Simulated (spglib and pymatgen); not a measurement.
**Ba₃ZrIr₂O₉: a form to analyse**

Space group P6₃/mmc (No. 194); a = 5.877 Å, b = 5.877 Å, c = 14.582 Å, α = 90.00°, β = 90.00°, γ = 120.00°

| atom | site | symmetry | x | y | z |
|---|---|---|---|---|---|
| Ba | 4f | 3m. | 0.3333 | 0.6667 | 0.0932 |
| Ba | 2b | -6m2 | 0.0000 | 0.0000 | 0.2500 |
| Zr | 2a | -3m. | 0.0000 | 0.0000 | 0.0000 |
| Ir | 4f | 3m. | 0.6667 | 0.3333 | 0.1617 |
| O | 12k | .m. | 0.3394 | 0.1697 | 0.0828 |
| O | 6h | mm2 | 0.5091 | 0.0181 | 0.2500 |

With the formal charges Ba +2, Zr +4, Ir +4, O -2, give the electrostatic site potentials and the Ewald energy per formula unit.

Ewald energy -510.53 eV per Ba3ZrIr2O9 (-49259 kJ/mol). Potentials: Ba (4f) -19.16 V, Ba (2b) -18.33 V, Zr (2a) -42.16 V, Ir (4f) -41.34 V, O (12k) 22.64 V, O (6h) 22.79 V (zero of potential: the cell average). This is the point-charge term alone, without repulsion, polarisation or covalency.

The structure is the DFT-relaxed one (GGA, GGA+U or r2SCAN) of Materials Project entry mp-1214509. Analysis: spglib and pymatgen, 0.01 Å.
